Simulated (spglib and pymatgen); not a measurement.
## Sr2CrSbO6: a form to analyse

An unreduced description of a crystal follows.

```
Sr2CrSbO6
1.0
   -4.69693    -0.26257    -3.12218
    2.51528    -4.77797     1.80708
   -4.94608     1.61598     2.19157
Cr O Sb Sr
1 6 1 2
Direct
  0.35254   0.42364   0.80563
  0.13269   0.70750   0.08880
  0.60435   0.61673   0.05744
  0.63571   0.70750   0.58578
  0.10073   0.23055   0.55382
  0.06937   0.13978   0.02548
  0.57239   0.13978   0.52246
  0.85254   0.92364   0.30563
  0.60291   0.16995   0.05600
  0.10217   0.67733   0.55526
```

Find the space group, the conventional cell and the occupied Wyckoff positions.

Monoclinic, point group 2/m, Pearson symbol mS20; the primitive cell holds 10 atoms. Sites, in one of the equivalent choices of origin:

Space group C2/m (No. 12); a = 9.7819 Å, b = 5.6415 Å, c = 5.6940 Å, α = γ = 90.00°, β = 125.57°

```json
[
 {"atom": "Sr", "site": "4i", "symmetry": "m", "x": "0.2504", "y": "0.0000", "z": "0.2463"},
 {"atom": "Cr", "site": "2c", "symmetry": "2/m", "x": "0.5000", "y": "0.5000", "z": "0.5000"},
 {"atom": "Sb", "site": "2b", "symmetry": "2/m", "x": "0.0000", "y": "0.5000", "z": "0.0000"},
 {"atom": "O", "site": "4i", "symmetry": "m", "x": "0.2518", "y": "0.0000", "z": "0.6931"},
 {"atom": "O", "site": "8j", "symmetry": "1", "x": "0.4683", "y": "0.2485", "z": "0.2161"}
]
```

Structure: Materials Project mp-1084823, relaxed with DFT. Analysis: spglib and pymatgen, 0.01 Å.
